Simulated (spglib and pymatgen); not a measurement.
## AgAuCl₄: a form to analyse

```yaml
crystal:
  lattice:
    - [6.38344, -2.07396, 0.00000]
    - [6.38344, 2.07396, 0.00000]
    - [-6.08056, 0.00000, 11.67438]
  atoms:
    - { symbol: Ag, position: [0.50485, 0.49515, 0.75000] }
    - { symbol: Ag, position: [0.49515, 0.50485, 0.25000] }
    - { symbol: Au, position: [0.00000, 0.00000, 0.00000] }
    - { symbol: Au, position: [0.00000, 0.00000, 0.50000] }
    - { symbol: Cl, position: [0.84228, 0.92760, 0.09242] }
    - { symbol: Cl, position: [0.15772, 0.07240, 0.90758] }
    - { symbol: Cl, position: [0.07240, 0.15772, 0.40758] }
    - { symbol: Cl, position: [0.92760, 0.84228, 0.59242] }
    - { symbol: Cl, position: [0.17881, 0.55471, 0.35108] }
    - { symbol: Cl, position: [0.82119, 0.44529, 0.64892] }
    - { symbol: Cl, position: [0.44529, 0.82119, 0.14892] }
    - { symbol: Cl, position: [0.55471, 0.17881, 0.85108] }
```

Task: Give the reciprocal lattice vectors (with 2π) and the volume of the Brillouin zone.

Result: rows in 1/Å:
```
 0.4921  -1.5148   0.2563
 0.4921   1.5148   0.2563
 0.0000   0.0000   0.5382
```

Zone volume 0.8025 Å⁻³.

Task: How many irreducible k-points remain of a Γ-centred 10×10×4 mesh, with time reversal?

Result: 117 of 400.

The structure is the DFT-relaxed one (GGA, GGA+U or r2SCAN) of Materials Project entry mp-570340. Analysis: spglib and pymatgen, 0.01 Å.
